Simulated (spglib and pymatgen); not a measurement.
Film: DyZnPd, P-62m (No. 189), a = b = 7.2181 Å, c = 3.8553 Å, α = β = 90.00°, γ = 120.00°.

Substrate: ZnO, P6₃mc (No. 186), a = b = 3.2373 Å, c = 5.2221 Å, α = β = 90.00°, γ = 120.00°; face (110).

Question: How well do low-index faces of DyZnPd match ZnO (110)? Give a small common cell within about 3 % in length and 1 % in angle.

Answer: One answer among several that fit: lattice matching after Zur and McGill, cells up to 250 Å², about 3 % in length and 1 % in angle, strain as put on the film; geometry alone, chemistry at the interface ignored.

| film face | film meshes | substrate meshes | area (Å²) | side 1 (Å) | side 2 (Å) | angle (°) | strain 1 (%) | strain 2 (%) |
|---|---|---|---|---|---|---|---|---|
| (001) | none | – | – | – | – | – | – | – |
| (100) | 6 | 6 | 175.7 | 11.85 | 15.32 | 75.3 | +2.5 | +2.6 |
| (110) | none | – | – | – | – | – | – | – |
| (101) | none | – | – | – | – | – | – | – |

ZnO: Structure: Materials Project mp-2133, relaxed with DFT.

Structure: Materials Project mp-1078837, relaxed with DFT. Worked out with spglib and pymatgen to 0.01 Å.
